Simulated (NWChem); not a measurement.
```
          SMILES  formula  geometry optimised at
-  -------------  -------  ---------------------
A   [F][Be][NH2]   BeNH2F          PBE0/def2-SVP
B  O=C=[N][InH2]  CH2InNO          PBE0/def2-SVP
C         N[Te]F   NH2TeF          PBE0/def2-SVP
D         N[Se]F   NH2SeF          PBE0/def2-SVP
```

Question: Rank by lowest singlet excitation energy, lowest first, as NWChem gives it at CAM-B3LYP/def2-SVPD, TDA; def2 core potentials past Kr. Flexible species stand in one conformer each, which need not be the lowest.

Answer: C (2.99 eV), D (3.77 eV), B (4.70 eV), A (6.01 eV)
